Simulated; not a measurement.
How far to go with shifted k-point meshes: SiO2 (Cmm2, 6 atoms in the cell)

```
SiO2
1.0
    4.19254     0.00000     0.00000
    0.00000     4.19254     0.00000
    0.00000     0.00000     2.67801
Si O
2 4
Direct
  0.00000   0.00000   0.01867
  0.50000   0.50000   0.50000
  0.30600   0.30600   0.00000
  0.80600   0.19400   0.50000
  0.19400   0.80600   0.50000
  0.69400   0.69400   0.00000
```

Level of theory: PBE (plane waves, PAW).

Base settings: basis.ecutwfc = 30.9 Ry; kpoints.mp_grid.grid = 6 6 9; hamiltonian.xc = pbe; hamiltonian.pseudopotentials = {kind: paw} (the program's default PAW files); scf.occupations.method = fermi_dirac; scf.occupations.width = 0.0015 Ry.

In this ladder: kpoints.mp_grid.shift = 0.5 0.5 0.5.

Shifted meshes do not hold Γ, so a gap read on them misses any band edge there.

Only quantities that move along the ladder and can be compared are tabulated.

The count of work is k-points × plane waves × bands × iterations; it is no time. 

The starting cell has typed, rounded lattice constants, without a prior relaxation at this level. Its lattice was rescaled by up to half a per cent. One atom was moved a little off its site on purpose. In the base run, with a pressure of about 7 GPa the cell is away from its equilibrium volume at this level. In the base run, forces exceed 1 eV/Å. The program's pressure includes its estimate of the finite-basis (Pulay) stress.

| kpoints.mp_grid.grid | free energy less the last step's (meV/atom) | pressure (GPa) | largest difference of a force vector from the last step's (eV/Å) | gap on the mesh (eV) | count of work / last |
|---|---|---|---|---|---|
| 2 2 2 | -115.42 | 6.23 | 0.085 | 8.664 | 0.0016 |
| 2 2 3 | -17.32 | 7.29 | 0.015 | 8.149 | 0.0038 |
| 3 3 4 | -2.53 | 7.48 | 0.001 | 7.152 | 0.0076 |
| 3 3 5 | -0.57 | 7.49 | 0.000 | 6.947 | 0.011 |
| 4 4 5 | -0.41 | 7.49 | 0.000 | 6.588 | 0.017 |
| 4 4 6 | -0.07 | 7.48 | 0.000 | 6.450 | 0.017 |
| 5 5 7 | -0.06 | 7.49 | 0.000 | 6.157 | 0.034 |
| 5 5 8 | 0.02 | 7.48 | 0.000 | 6.095 | 0.034 |
| 6 6 9 | -0.02 | 7.48 | 0.000 | 5.926 | 0.057 |
| 6 6 10 | 0.00 | 7.48 | 0.000 | 5.893 | 0.057 |
| 7 7 11 | -0.03 | 7.48 | 0.000 | 5.788 | 0.091 |
| 8 8 12 | -0.02 | 7.48 | 0.000 | 5.713 | 0.11 |
| 8 8 13 | 0.00 | 7.48 | 0.000 | 5.698 | 0.13 |
| 9 9 14 | -0.01 | 7.48 | 0.000 | 5.647 | 0.17 |
| 10 10 16 | 0.01 | 7.48 | 0.000 | 5.601 | 0.23 |
| 11 11 18 | 0.00 | 7.48 | 0.000 | 5.567 | 0.31 |
| 13 13 19 | 0.00 | 7.48 | 0.000 | 5.533 | 0.47 |
| 14 14 22 | 0.00 | 7.48 | 0.000 | 5.511 | 0.58 |
| 15 15 24 | 0.00 | 7.48 | 0.000 | 5.498 | 0.73 |
| 17 17 26 | 0.00 | 7.48 | 0.000 | 5.481 | 1.0 |

Coarsest kpoints.mp_grid.grid that holds the pressure within 1 GPa of the last step, with all finer ones: 2 2 3, at 0.0038 of the last step's count of work; the step before is off by 1.3 GPa.

Coarsest kpoints.mp_grid.grid that holds the free energy within 1 meV/atom of the last step, with all finer ones: 3 3 5, at 0.011 of the last step's count of work; the step before is off by 2.5 meV/atom.

Coarsest kpoints.mp_grid.grid that holds the forces within 0.005 eV/Å of the last step, with all finer ones: 3 3 4, at 0.0076 of the last step's count of work; the step before is off by 0.015 eV/Å.

Keys are those of the program.
